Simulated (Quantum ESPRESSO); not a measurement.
## RbYbF3: parallel moments in the primitive cell

Wanted: the size of the moments of RbYbF3 in the parallel state.

Main program and level: Quantum ESPRESSO 7.5; PBE; plane waves with SSSP 1.3 efficiency PBE potentials, no spin-orbit coupling.

## (1) Starting point

Symmetry: Pm-3m, No. 221, cubic system. The conventional cell has a = 4.449 Å, b = 4.449 Å, c = 4.449 Å, α = 90.00°, β = 90.00°, γ = 90.00°. Rb has 12 F at 3.15 Å nearest. Yb has 6 F at 2.22 Å nearest. Nearest to F lie 2 Yb at 2.22 Å and 4 Rb at 3.15 Å. Farther neighbours and most contacts between anions are not listed.

The cell comes from Materials Project 2023-11-01, a database of computed structures, and need not be the stable phase.

## (2) Run 1 (ferro +)

The signs are those of the starting moments on the seeded atoms, the atoms that are given a moment.

Contents of pw.in:

```
&CONTROL
  calculation = 'scf'
  prefix = 'pwscf'
  outdir = './tmp'
  pseudo_dir = './pseudo'
  disk_io = 'nowf'
  tprnfor = .true.
  tstress = .true.
/
&SYSTEM
  ibrav = 0
  nat = 5
  ntyp = 3
  ecutwfc = 60
  ecutrho = 400
  nbnd = 37
  occupations = 'smearing'
  smearing = 'fd'
  degauss = 0.00734986
  nspin = 2
  starting_magnetization(1) = 0
  starting_magnetization(2) = 0.0417
  starting_magnetization(3) = 0
/
&ELECTRONS
  conv_thr = 1d-08
  electron_maxstep = 150
  mixing_beta = 0.3
/
ATOMIC_SPECIES
Rb     85.4678 Rb_ONCV_PBE-1.0.oncvpsp.upf
Yb    173.0540 Yb.paw.z_24.atompaw.wentzcovitch.v1.2.upf
F      18.9984 f_pbe_v1.4.uspp.F.UPF
CELL_PARAMETERS angstrom
   4.4486880000    0.0000000000    0.0000000000
   0.0000000000    4.4486880000    0.0000000000
   0.0000000000    0.0000000000    4.4486880000
ATOMIC_POSITIONS crystal
Rb      0.0000000000    0.0000000000    0.0000000000
Yb      0.5000000000    0.5000000000    0.5000000000
F       0.0000000000    0.5000000000    0.5000000000
F       0.5000000000    0.0000000000    0.5000000000
F       0.5000000000    0.5000000000    0.0000000000
K_POINTS automatic
6 6 6 0 0 0
```

Started as:

```sh
$ OMP_NUM_THREADS=1 mpirun -n 2 pw.x -nk 2 -in pw.in > pw.out
```

Output:

```text
Program PWSCF v.7.5 starts

     file Yb.paw.z_24.atompaw.wentzcovitch.v1.2.upf: wavefunction(s)  6S 0P 5D 0D 4F 0F renormalized
     Message from routine setup:
     using ibrav=0 with symmetry is DISCOURAGED, use correct ibrav instead

     K-points division:     npool     =       2
     Subspace diagonalization in iterative solution of the eigenvalue problem:

     G-vector sticks info
     --------------------
     sticks:   dense  smooth     PW     G-vecs:    dense   smooth      PW
     Sum        2241    1353    401                80389    37385    6031

     Using Slab Decomposition

     bravais-lattice index     =            0
     lattice parameter (alat)  =       8.4068  a.u.
     unit-cell volume          =     594.1450 (a.u.)^3
     number of atoms/cell      =            5
     number of atomic types    =            3
     number of electrons       =        54.00
     number of Kohn-Sham states=           37
     kinetic-energy cutoff     =      60.0000  Ry
     charge density cutoff     =     400.0000  Ry
     scf convergence threshold =      1.0E-08
     mixing beta               =       0.3000
     number of iterations used =            8  plain     mixing
     Exchange-correlation=  SLA  PW   PBX  PBC
                           (   1   4   3   4   0   0   0)

     celldm(1)=   8.406802  celldm(2)=   0.000000  celldm(3)=   0.000000
     celldm(4)=   0.000000  celldm(5)=   0.000000  celldm(6)=   0.000000

     crystal axes: (cart. coord. in units of alat)
               a(1) = (   1.000000   0.000000   0.000000 )
               a(2) = (   0.000000   1.000000   0.000000 )
               a(3) = (   0.000000   0.000000   1.000000 )

     reciprocal axes: (cart. coord. in units 2 pi/alat)
               b(1) = (  1.000000  0.000000  0.000000 )
               b(2) = (  0.000000  1.000000  0.000000 )
               b(3) = (  0.000000  0.000000  1.000000 )

     PseudoPot. # 1 for Rb read from file:
     Rb_ONCV_PBE-1.0.oncvpsp.upf
     Pseudo is Norm-conserving, Zval =  9.0
     Generated using ONCVPSP code by D. R. Hamann
     Using radial grid of 2308 points,  6 beta functions with:
                l(1) =   0
                l(2) =   0
                l(3) =   1
                l(4) =   1
                l(5) =   2
                l(6) =   2

     PseudoPot. # 2 for Yb read from file:
     Yb.paw.z_24.atompaw.wentzcovitch.v1.2.upf
     Pseudo is Projector augmented-wave + core cor, Zval = 24.0
     Generated using ATOMPAW code
     Shape of augmentation charge: BESSEL
     Using radial grid of 1117 points,  8 beta functions with:
                l(1) =   0
                l(2) =   0
                l(3) =   1
                l(4) =   1
                l(5) =   2
                l(6) =   2
                l(7) =   3
                l(8) =   3
     Q(r) pseudized with 0 coefficients

     PseudoPot. # 3 for F  read from file:
     f_pbe_v1.4.uspp.F.UPF
     Pseudo is Ultrasoft, Zval =  7.0
     Generated by new atomic code, or converted to UPF format
     Using radial grid of  799 points,  4 beta functions with:
                l(1) =   0
                l(2) =   0
                l(3) =   1
                l(4) =   1
     Q(r) pseudized with  8 coefficients,  rinner =    0.950   0.950   0.950

     atomic species   valence    mass     pseudopotential
     Rb                9.00    85.46780     Rb( 1.00)
     Yb               24.00   173.05400     Yb( 1.00)
     F                 7.00    18.99840     F ( 1.00)

     Starting magnetic structure
     atomic species   magnetization
     Rb              0.000
     Yb              0.042
     F               0.000

     48 Sym. Ops., with inversion, found

   Cartesian axes

     site n.     atom                  positions (alat units)
         1        Rb     tau(   1) = (   0.0000000   0.0000000   0.0000000  )
         2        Yb     tau(   2) = (   0.5000000   0.5000000   0.5000000  )
         3        F      tau(   3) = (   0.0000000   0.5000000   0.5000000  )
         4        F      tau(   4) = (   0.5000000   0.0000000   0.5000000  )
         5        F      tau(   5) = (   0.5000000   0.5000000   0.0000000  )

     number of k points=    20  Fermi-Dirac smearing, width (Ry)=  0.0073
                       cart. coord. in units 2pi/alat
        k(    1) = (   0.0000000   0.0000000   0.0000000), wk =   0.0046296
        k(    2) = (   0.0000000   0.0000000   0.1666667), wk =   0.0277778
        k(    3) = (   0.0000000   0.0000000   0.3333333), wk =   0.0277778
        k(    4) = (   0.0000000   0.0000000  -0.5000000), wk =   0.0138889
        k(    5) = (   0.0000000   0.1666667   0.1666667), wk =   0.0555556
        [... 15 further k-points ...]

     Dense  grid:    80389 G-vectors     FFT dimensions: (  54,  54,  54)

     Smooth grid:    37385 G-vectors     FFT dimensions: (  45,  45,  45)

     Generating pointlists ...
     new r_m :   0.2917 (alat units)  2.4521 (a.u.) for type    1
     new r_m :   0.2063 (alat units)  1.7339 (a.u.) for type    2
     new r_m :   0.2063 (alat units)  1.7339 (a.u.) for type    3

     Initial potential from superposition of free atoms

     starting charge      53.9712, renormalised to      54.0000
     Starting wfcs are   49 randomized atomic wfcs
     Checking if some PAW data can be deallocated...

     Self-consistent Calculation

     iteration #  1     ecut=    60.00 Ry     beta= 0.30
     Davidson diagonalization with overlap
     ethr =  1.00E-02,  avg # of iterations =  7.2

     total energy              =   -1206.40172779 Ry
     estimated scf accuracy    <       0.88701685 Ry

     total magnetization       =     0.00 Bohr mag/cell
     absolute magnetization    =     0.03 Bohr mag/cell

     iteration #  2     ecut=    60.00 Ry     beta= 0.30
     Davidson diagonalization with overlap
     ethr =  1.64E-03,  avg # of iterations =  2.2

     total energy              =   -1206.54105872 Ry
     estimated scf accuracy    <       0.10898855 Ry

     total magnetization       =     0.40 Bohr mag/cell
     absolute magnetization    =     0.42 Bohr mag/cell

     iteration #  3     ecut=    60.00 Ry     beta= 0.30
     Davidson diagonalization with overlap
     ethr =  2.02E-04,  avg # of iterations =  4.4

     total energy              =   -1206.58636742 Ry
     estimated scf accuracy    <       0.12320931 Ry

     total magnetization       =     0.00 Bohr mag/cell
     absolute magnetization    =     0.03 Bohr mag/cell

     [... further iterations left out ...]

     iteration # 15     ecut=    60.00 Ry     beta= 0.30
     Davidson diagonalization with overlap
     ethr =  5.31E-09,  avg # of iterations =  4.0

     total energy              =   -1206.59319288 Ry
     estimated scf accuracy    <       0.00006232 Ry

     total magnetization       =    -0.00 Bohr mag/cell
     absolute magnetization    =     0.00 Bohr mag/cell

     iteration # 16     ecut=    60.00 Ry     beta= 0.30
     Davidson diagonalization with overlap
     ethr =  5.31E-09,  avg # of iterations =  2.7

     total energy              =   -1206.59319592 Ry
     estimated scf accuracy    <       0.00000700 Ry

     total magnetization       =     0.00 Bohr mag/cell
     absolute magnetization    =     0.00 Bohr mag/cell

     iteration # 17     ecut=    60.00 Ry     beta= 0.30
     Davidson diagonalization with overlap
     ethr =  5.31E-09,  avg # of iterations =  1.8

     total energy              =   -1206.59319626 Ry
     estimated scf accuracy    <       0.00000068 Ry

     total magnetization       =    -0.00 Bohr mag/cell
     absolute magnetization    =     0.00 Bohr mag/cell

     iteration # 18     ecut=    60.00 Ry     beta= 0.30
     Davidson diagonalization with overlap
     ethr =  1.26E-09,  avg # of iterations =  2.0

     Magnetic moment per site  (integrated on atomic sphere of radius R)
     atom   1 (R=0.292)  charge=  7.5141  magn=  0.0000
     atom   2 (R=0.206)  charge= 20.3938  magn= -0.0009
     atom   3 (R=0.206)  charge=  6.9042  magn=  0.0000
     atom   4 (R=0.206)  charge=  6.9042  magn=  0.0000
     atom   5 (R=0.206)  charge=  6.9042  magn=  0.0000

     End of self-consistent calculation

     [... lines left out ...]
     the Fermi energy is    11.2784 ev

!    total energy              =   -1206.59319636 Ry
     estimated scf accuracy    <          7.9E-09 Ry
     smearing contrib. (-TS)   =      -0.00706482 Ry
     internal energy E=F+TS    =   -1206.58613154 Ry

     The total energy is F=E-TS. E is the sum of the following terms:
     one-electron contribution =    -545.05281722 Ry
     hartree contribution      =     269.52258063 Ry
     xc contribution           =     -74.39329105 Ry
     ewald contribution        =    -370.62580630 Ry
     one-center paw contrib.   =    -486.03679760 Ry

     total magnetization       =    -0.00 Bohr mag/cell
     absolute magnetization    =     0.00 Bohr mag/cell

     convergence has been achieved in  18 iterations

     Forces acting on atoms (cartesian axes, Ry/au):

     atom    1 type  1   force =     0.00000000    0.00000000    0.00000000
     atom    2 type  2   force =     0.00000000    0.00000000    0.00000000
     atom    3 type  3   force =     0.00000000    0.00000000    0.00000000
     atom    4 type  3   force =     0.00000000    0.00000000    0.00000000
     atom    5 type  3   force =     0.00000000    0.00000000    0.00000000

     Total force =     0.000000     Total SCF correction =     0.000000

     Computing stress (Cartesian axis) and pressure

          total   stress  (Ry/bohr**3)                   (kbar)     P=       73.68
   0.00050085   0.00000000   0.00000000           73.68        0.00        0.00
   0.00000000   0.00050085   0.00000000            0.00       73.68        0.00
   0.00000000   0.00000000   0.00050085            0.00        0.00       73.68

=------------------------------------------------------------------------------=
   JOB DONE.
=------------------------------------------------------------------------------=
```

Elapsed: 2 min, on 2 MPI ranks of Intel Xeon Platinum 8488C (Sapphire Rapids), shared host; peak memory 1.1 GiB; 3.9 min of CPU time.

Spin moment in the atom's sphere by atom:

```
atom  spin moment in the atom's sphere (μB)
 Rb1                                 0.0000
 Yb2                                -0.0009
  F3                                 0.0000
  F4                                 0.0000
  F5                                 0.0000
```

Numbers from this step:

* smearing term TS: 0.09612 eV
* pressure: 7.368 GPa
* magnetization: 0 μB
* absolute magnetization: 0 μB
* final state: non-magnetic

## (3) Run 2 (no spin polarisation)

pw.in: that of step 2 with these lines changed.

```diff
@@ -19,6 +19,2 @@
   degauss = 0.00734986
-  nspin = 2
-  starting_magnetization(1) = 0
-  starting_magnetization(2) = 0.0417
-  starting_magnetization(3) = 0
 /
```

Output:

```text
[banner, memory and clock lines left out]
Program PWSCF v.7.5 starts

     file Yb.paw.z_24.atompaw.wentzcovitch.v1.2.upf: wavefunction(s)  6S 0P 5D 0D 4F 0F renormalized
     Message from routine setup:
     using ibrav=0 with symmetry is DISCOURAGED, use correct ibrav instead

     bravais-lattice index     =            0
     lattice parameter (alat)  =       8.4068  a.u.
     unit-cell volume          =     594.1450 (a.u.)^3
     number of atoms/cell      =            5
     number of atomic types    =            3
     number of electrons       =        54.00
     number of Kohn-Sham states=           37
     kinetic-energy cutoff     =      60.0000  Ry
     charge density cutoff     =     400.0000  Ry
     scf convergence threshold =      1.0E-08
     mixing beta               =       0.3000
     number of iterations used =            8  plain     mixing
     Exchange-correlation=  SLA  PW   PBX  PBC
                           (   1   4   3   4   0   0   0)

     celldm(1)=   8.406802  celldm(2)=   0.000000  celldm(3)=   0.000000
     celldm(4)=   0.000000  celldm(5)=   0.000000  celldm(6)=   0.000000

     crystal axes: (cart. coord. in units of alat)
               a(1) = (   1.000000   0.000000   0.000000 )
               a(2) = (   0.000000   1.000000   0.000000 )
               a(3) = (   0.000000   0.000000   1.000000 )

     reciprocal axes: (cart. coord. in units 2 pi/alat)
               b(1) = (  1.000000  0.000000  0.000000 )
               b(2) = (  0.000000  1.000000  0.000000 )
               b(3) = (  0.000000  0.000000  1.000000 )

     PseudoPot. # 1 for Rb read from file:
     Rb_ONCV_PBE-1.0.oncvpsp.upf
     Pseudo is Norm-conserving, Zval =  9.0

     PseudoPot. # 2 for Yb read from file:
     Yb.paw.z_24.atompaw.wentzcovitch.v1.2.upf
     Pseudo is Projector augmented-wave + core cor, Zval = 24.0

     PseudoPot. # 3 for F  read from file:
     f_pbe_v1.4.uspp.F.UPF
     Pseudo is Ultrasoft, Zval =  7.0

     atomic species   valence    mass     pseudopotential
     Rb                9.00    85.46780     Rb( 1.00)
     Yb               24.00   173.05400     Yb( 1.00)
     F                 7.00    18.99840     F ( 1.00)

     48 Sym. Ops., with inversion, found

   Cartesian axes

     site n.     atom                  positions (alat units)
         1        Rb     tau(   1) = (   0.0000000   0.0000000   0.0000000  )
         2        Yb     tau(   2) = (   0.5000000   0.5000000   0.5000000  )
         3        F      tau(   3) = (   0.0000000   0.5000000   0.5000000  )
         4        F      tau(   4) = (   0.5000000   0.0000000   0.5000000  )
         5        F      tau(   5) = (   0.5000000   0.5000000   0.0000000  )

     number of k points=    20  Fermi-Dirac smearing, width (Ry)=  0.0073
                       cart. coord. in units 2pi/alat
        k(    1) = (   0.0000000   0.0000000   0.0000000), wk =   0.0092593
        k(    2) = (   0.0000000   0.0000000   0.1666667), wk =   0.0555556
        k(    3) = (   0.0000000   0.0000000   0.3333333), wk =   0.0555556
        k(    4) = (   0.0000000   0.0000000  -0.5000000), wk =   0.0277778
        k(    5) = (   0.0000000   0.1666667   0.1666667), wk =   0.1111111
        [... 15 further k-points ...]

     Dense  grid:    80389 G-vectors     FFT dimensions: (  54,  54,  54)

     Smooth grid:    37385 G-vectors     FFT dimensions: (  45,  45,  45)

     Initial potential from superposition of free atoms

     starting charge      53.9712, renormalised to      54.0000
     Starting wfcs are   49 randomized atomic wfcs
     Checking if some PAW data can be deallocated...

     Self-consistent Calculation

     iteration #  1     ecut=    60.00 Ry     beta= 0.30
     Davidson diagonalization with overlap
     ethr =  1.00E-02,  avg # of iterations =  7.3

     total energy              =   -1206.40598565 Ry
     estimated scf accuracy    <       0.86413763 Ry

     iteration #  2     ecut=    60.00 Ry     beta= 0.30
     Davidson diagonalization with overlap
     ethr =  1.60E-03,  avg # of iterations =  2.2

     total energy              =   -1206.55303083 Ry
     estimated scf accuracy    <       0.09303983 Ry

     [... further iterations left out ...]

     iteration # 12     ecut=    60.00 Ry     beta= 0.30
     Davidson diagonalization with overlap
     ethr =  1.29E-09,  avg # of iterations =  2.9

     total energy              =   -1206.59322658 Ry
     estimated scf accuracy    <       0.00000005 Ry

     iteration # 13     ecut=    60.00 Ry     beta= 0.30
     Davidson diagonalization with overlap
     ethr =  9.81E-11,  avg # of iterations =  1.9

     End of self-consistent calculation

     [... lines left out ...]
     the Fermi energy is    11.2784 ev

!    total energy              =   -1206.59322659 Ry
     estimated scf accuracy    <          1.5E-10 Ry
     smearing contrib. (-TS)   =      -0.00706553 Ry
     internal energy E=F+TS    =   -1206.58616106 Ry

     The total energy is F=E-TS. E is the sum of the following terms:
     one-electron contribution =    -545.05289962 Ry
     hartree contribution      =     269.52257315 Ry
     xc contribution           =     -74.39325450 Ry
     ewald contribution        =    -370.62580630 Ry
     one-center paw contrib.   =    -486.03677380 Ry

     convergence has been achieved in  13 iterations

     Forces acting on atoms (cartesian axes, Ry/au):

     atom    1 type  1   force =     0.00000000    0.00000000    0.00000000
     atom    2 type  2   force =     0.00000000    0.00000000    0.00000000
     atom    3 type  3   force =     0.00000000    0.00000000    0.00000000
     atom    4 type  3   force =     0.00000000    0.00000000    0.00000000
     atom    5 type  3   force =     0.00000000    0.00000000    0.00000000

     Total force =     0.000000     Total SCF correction =     0.000000

     Computing stress (Cartesian axis) and pressure

          total   stress  (Ry/bohr**3)                   (kbar)     P=       73.89
   0.00050232   0.00000000   0.00000000           73.89        0.00        0.00
   0.00000000   0.00050232   0.00000000            0.00       73.89        0.00
   0.00000000   0.00000000   0.00050232            0.00        0.00       73.89
```

It took 52 s on 2 MPI ranks; peak memory 0.98 GiB.

This step gave:

```yaml
smearing_term_ts: 0.09613 eV
pressure: 7.389 GPa
final_state: non-magnetic (no spin polarisation)
```

## (4) The states side by side

An order is kept where moments of 0.15 μB or more survive with the typed signs; meshes match where a doubled cell samples the same k points as the first cell.

Orders:

```
               start   final state  typed order kept  energy over the lowest (meV a seeded atom)  largest site moment (μB)  net moment (μB a cell of the first run)  mesh matched  CPU time (s)
             ferro +  non-magnetic                no                                      0.4113                   8.75e-4                                  8.52e-4           yes         234.8
no spin polarisation  non-magnetic                 -                                           0                         0                                        0           yes         103.3
```

## (5) What came out

```json
{"state found": "non-magnetic (from ferro + and no spin polarisation)", "largest site moment": "0 μB"}
```

**Reading.** The lowest state carries no moment, and no start kept one. No opposed start was run, so this says nothing of the order that the crystal takes. Energies are free energies at an electronic temperature of 1160 K, which lowers moments and differences where the moments are itinerant.

[Logs and program files are shortened in this print: banners, set-up blocks, solver, clock and traceback lines can be left out without a mark of their own.]

[Logs are printed without paths, hosts, clocks, repeated set-up lines and the standing remarks that a program may print on its own settings, such as how far it seeks lower states.]

[Hosts, paths, dates, database ids (printed as entryN), source tags and the programs' standing remarks are cut or masked in the printed files.]

[Where a cell is said to come from a database of computed structures, the database is the Materials Project.]
